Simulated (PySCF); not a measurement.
Gas-phase reaction: GeCl3 + 2 GeF3 = 3 GeF2 + 3 Cl

Energies from PySCF (xtb for GFN2), thermal terms from the rigid-rotor harmonic-oscillator model, ideal gas at 1 bar. † marks an energy on the PBE0/def2-TZVP geometry and frequencies; other levels use their own. 6-31G* has spherical d functions here. Open shells (unrestricted): GeCl3 (multiplicity 2), GeF3 (multiplicity 2), Cl (multiplicity 2, electronic degeneracy 6); the rest are closed-shell singlets. GFN2 has no spin-polarisation term. Spin-orbit splitting is ignored; it lowers the true energy and changes the entropy of Cl. B3LYP is the form with VWN-RPA correlation. Ge: all electrons, no relativistic terms. GeCl3, GeF3: computed as isolated molecules; such fragments, hydroxides, amides, oligomers or adducts are transient or little studied in the gas. The harmonic model lacks anharmonicity and excited electronic states, which grow with temperature; levels with a mode under 35 cm⁻¹ are left out.

```tsv
level	ΔE electronic, kJ	ΔH°(298 K), kJ	ΔS°(298 K), J/K	ΔG°(1600 K), kJ
B3LYP/def2-TZVP†	470	462	382	-138
GFN2-xTB	273	270	338	-252
HF/6-31G*	369	360	388	-252
M06-2X/def2-TZVP†	616	608	382	7
PBE/def2-SVP	570	563	375	-25
PBE/def2-TZVP†	561	553	382	-48
PBE0/def2-QZVP†	568	560	382	-41
PBE0/def2-TZVP	571	563	382	-38
r2SCAN/def2-TZVP†	612	604	382	3
LDA/def2-TZVP†	700	692	382	91
ωB97M-V/def2-TZVP†	533	525	382	-76
```
ΔH° is lowest at GFN2-xTB and highest at LDA/def2-TZVP†. No reference value is set beside these.
